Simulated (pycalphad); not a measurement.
Source of the numbers: pycalphad with the COST 507 light-alloy database (1999); pressure 1 atm. The data set is of 1999 and partly superseded. Amounts are mole fractions of atoms.

Q: Give the equilibrium state of W-5.878Al (wt.%) at 2150 K.

A: BCC_A2, fraction 0.663, with 1.2 Al wt.%; LIQUID, fraction 0.337, with 28.5 Al wt.%.

Q: Give the equilibrium state of W-5.878Al (wt.%) at 1550 K.

A: BCC_A2, fraction 0.779, with 2.6 Al wt.%; AL4W, fraction 0.221, with 37.0 Al wt.%.

Database names, with the compositions (at.%) that they take in these runs: AL4W: Al 80 W 20. BCC_A2 is bcc.
